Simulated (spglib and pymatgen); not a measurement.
```
CELL_PARAMETERS angstrom
      2.13885    -8.39939     0.00000
      2.13885     8.39939     0.00000
      0.00000     0.00000     4.21110
ATOMIC_POSITIONS crystal
  Ce 0.39599 0.60401 0.75000
  Ce 0.60401 0.39599 0.25000
  Si 0.03559 0.96441 0.75000
  Si 0.96441 0.03559 0.25000
  Si 0.25091 0.74909 0.25000
  Si 0.74909 0.25091 0.75000
  Pt 0.82087 0.17913 0.25000
  Pt 0.17913 0.82087 0.75000
```

Question: Give the reciprocal lattice vectors (with 2π) and the volume of the Brillouin zone.

Answer: rows in 1/Å:
```
 1.4688  -0.3740   0.0000
 1.4688   0.3740   0.0000
 0.0000   0.0000   1.4921
```

Zone volume 1.639 Å⁻³.

Question: Reduce the Γ-centred 12×12×10 Monkhorst–Pack mesh by symmetry and time reversal: how many points are left?

Answer: 258 of 1440.

Coordinates from mp-3284 of the Materials Project (computed, not measured). Worked out with spglib and pymatgen to 0.01 Å.
